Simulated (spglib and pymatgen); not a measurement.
HoZnIn: one structure

A powder of HoZnIn is hexagonal.

Simulated powder pattern, Cu Kα, λ = 1.54184 Å (kinematic, ideal powder, no thermal factors, no anomalous dispersion; the 18 strongest lines at most, above 1 %, up to 2θ = 90°):

```json
[
 {"2θ (°)": "22.27", "I/Imax (%)": "9.5"},
 {"2θ (°)": "25.50", "I/Imax (%)": "4.7"},
 {"2θ (°)": "33.45", "I/Imax (%)": "100"},
 {"2θ (°)": "39.09", "I/Imax (%)": "61"},
 {"2θ (°)": "43.90", "I/Imax (%)": "1.1"},
 {"2θ (°)": "45.45", "I/Imax (%)": "1.7"},
 {"2θ (°)": "50.52", "I/Imax (%)": "9.6"},
 {"2θ (°)": "52.38", "I/Imax (%)": "28"},
 {"2θ (°)": "55.86", "I/Imax (%)": "1.9"},
 {"2θ (°)": "61.46", "I/Imax (%)": "1.4"},
 {"2θ (°)": "65.67", "I/Imax (%)": "26"},
 {"2θ (°)": "67.25", "I/Imax (%)": "26"},
 {"2θ (°)": "70.82", "I/Imax (%)": "10"},
 {"2θ (°)": "83.48", "I/Imax (%)": "1.3"},
 {"2θ (°)": "83.92", "I/Imax (%)": "7.1"},
 {"2θ (°)": "83.99", "I/Imax (%)": "6.5"}
]
```

Task: Index the lines and give the lattice centring and cell parameters.

Result: Centring P, a = b = 4.6087 Å, c = 7.2261 Å, α = β = 90.00°, γ = 120.00°. Lines: 22.27° (1 0 -1 0), 25.50° (1 0 -1 1), 33.45° (1 0 -1 2), 39.09° (1 1 -2 0), 43.90° (1 0 -1 3), 45.45° (2 0 -2 0), 50.52° (0004), 52.38° (2 0 -2 2), 55.86° (1 0 -1 4), 61.46° (2 1 -3 0), 65.67° (1 1 -2 4), 67.25° (2 1 -3 2), 70.82° (3 0 -3 0), 83.48° (2 1 -3 4), 83.92° (1 0 -1 6), 83.99° (2 2 -4 0). The structure behind the pattern has space group P6₃/mmc (No. 194); the lines alone need not fix it.

Structure: Materials Project mp-1018729, relaxed with DFT. Worked out with spglib and pymatgen to 0.01 Å.
